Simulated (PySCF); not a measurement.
Gas-phase reaction: C2HF5 + 3 HF ⇌ 3 F2 + CH3CHF2

Computed with PySCF and rigid-rotor harmonic-oscillator thermochemistry at 1 bar. † marks an energy on the PBE0/def2-TZVP geometry and frequencies. MP2 freezes the core. All species are closed-shell singlets. MP2 isn't extrapolated to the basis-set limit; its ΔH°(298 K) is 1462.2 kJ in def2-SVP and 1502.9 kJ in def2-TZVPP. The harmonic model lacks anharmonicity and excited electronic states, which grow with temperature; levels with a mode under 35 cm⁻¹ are left out. Internal rotation in C2HF5, CH3CHF2 is treated as a harmonic vibration of one conformer, which makes the entropy rough.

```csv
level,"ΔE electronic, kJ","ΔH°(298 K), kJ","ΔS°(298 K), J/K","ΔG°(800 K), kJ"
MP2/def2-SVP†,1462,1462,33,1442
MP2/def2-TZVPP†,1503,1503,33,1482
PBE0/def2-QZVP†,1427,1427,33,1407
PBE0/def2-SVP†,1390,1390,33,1370
ωB97M-V/def2-TZVP†,1406,1406,33,1385
ωB97X-V/def2-TZVP†,1392,1393,33,1372
```
ΔH° is lowest at PBE0/def2-SVP† and highest at MP2/def2-TZVPP†. No reference value is set beside these.
